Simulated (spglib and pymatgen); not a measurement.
```cif
data_C2B4Rh4Sm2
_chemical_formula_sum 'Sm2 B4 Rh4 C2'
_space_group_name_H-M_alt 'I4/mmm'
_space_group_IT_number 139
_space_group_name_Hall '-I 4 2'
_cell_length_a 3.85269
_cell_length_b 3.85269
_cell_length_c 10.27276
_cell_angle_alpha 90.000
_cell_angle_beta 90.000
_cell_angle_gamma 90.000
loop_
_atom_site_label
_atom_site_type_symbol
_atom_site_symmetry_multiplicity
_atom_site_Wyckoff_symbol
_atom_site_fract_x
_atom_site_fract_y
_atom_site_fract_z
_atom_site_occupancy
Sm1 Sm 2 a 0.00000 0.00000 0.00000 1
B1 B 4 e 0.00000 0.00000 0.35425 1
Rh1 Rh 4 d 0.00000 0.50000 0.25000 1
C1 C 2 b 0.00000 0.00000 0.50000 1
```

Problem. Describe the stacking of atomic layers parallel to (101) and the surface mesh of an ideal cut.

Solution. Surface mesh 3.853 Å × 5.814 Å, angle 109.3°, area 21.13 Å². The stacking repeats (up to a lateral shift) every 3.607 Å. Layers (atoms within 0.1 Å grouped), per mesh:

| layer | height (Å) | atoms | gap to next (Å) |
|---|---|---|---|
| 1 | 0.00 | Rh | 0.38 |
| 2 | 0.38 | B | 0.53 |
| 3 | 0.90 | C | 0.53 |
| 4 | 1.43 | B | 0.38 |
| 5 | 1.80 | Rh | 0.90 |
| 6 | 2.71 | Sm | 0.90 |

Coordinates from mp-567077 of the Materials Project (computed, not measured). (spglib and pymatgen; tolerance 0.01 Å.)
